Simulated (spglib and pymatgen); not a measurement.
Film: CaPd2, Fd-3m, origin choice 1 (No. 227), a = b = c = 7.6793 Å, α = β = γ = 90.00°.

Substrate: InP, F-43m (No. 216), a = b = c = 5.9039 Å, α = β = γ = 90.00°; face (001).

Q: How well do low-index faces of CaPd2 match InP (001)? Give a small common cell within about 3 % in length and 1 % in angle.

A: This is not unique; one that fits is lattice matching after Zur and McGill, cells up to 250 Å², about 3 % in length and 1 % in angle, strain as put on the film; geometry alone, chemistry at the interface ignored.

```tsv
film face	film meshes	substrate meshes	area (Å²)	side 1 (Å)	side 2 (Å)	angle (°)	strain 1 (%)	strain 2 (%)
(001)	5	8	139.4	11.81	11.81	90.0	-2.8	-2.8
(110)	none	–	–	–	–	–	–	–
(111)	none	–	–	–	–	–	–	–
(211)	none	–	–	–	–	–	–	–
```

InP: Structure: Materials Project mp-20351, relaxed with DFT.

Structure: Materials Project mp-833, relaxed with DFT. By spglib and pymatgen, symprec 0.01 Å.
